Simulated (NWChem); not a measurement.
```tsv
	SMILES	formula	geometry optimised at
A	OCC[SeH]	C2H6OSe	B3LYP/6-31G* (spherical d)
B	[SiH2]1C[SiH2]C1	C2H8Si2	B3LYP/6-31G* (spherical d)
C	C1C[SiH2][SiH2]1	C2H8Si2	B3LYP/6-31G* (spherical d)
D	COC[SeH]	C2H6OSe	B3LYP/6-31G* (spherical d)
```

Problem. Rank by dipole moment, lowest first, as NWChem gives it at TPSSh/def2-TZVP. Flexible species stand in one conformer each, which need not be the lowest.

Solution. B (0.22 D), C (0.68 D), D (1.88 D), A (2.51 D)
